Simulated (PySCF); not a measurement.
Gas-phase reaction: SnHF3 + SnH3F → 2 SnH2F2

Energies from PySCF (xtb for GFN2), thermal terms from the rigid-rotor harmonic-oscillator model, ideal gas at 1 bar. † marks an energy on the PBE0/def2-TZVP geometry and frequencies; other levels use their own. MP2 freezes the core. All species are closed-shell singlets. B3LYP is the form with VWN-RPA correlation. Sn: scalar-relativistic def2 core potential, no spin-orbit coupling. SnHF3, SnH3F, SnH2F2: computed as isolated molecules; such fragments, hydroxides, amides, oligomers or adducts are transient or little studied in the gas. MP2 isn't extrapolated to the basis-set limit.

```tsv
level	ΔH°(298 K), kJ
B3LYP/def2-TZVP†	?
BLYP/def2-TZVP†	?
GFN2-xTB	-21
M06-2X/def2-TZVP†	?
MP2/def2-TZVPP†	-9
PBE0/def2-SVP†	-13
r2SCAN/def2-TZVP†	?
LDA/def2-TZVP†	-11
ωB97X-V/def2-TZVP†	-11
```

Q: Fill in the missing entries.

A: 
- B3LYP/def2-TZVP†, ΔH°(298 K), kJ: -13
- BLYP/def2-TZVP†, ΔH°(298 K), kJ: -13
- M06-2X/def2-TZVP†, ΔH°(298 K), kJ: -14
- r2SCAN/def2-TZVP†, ΔH°(298 K), kJ: -11
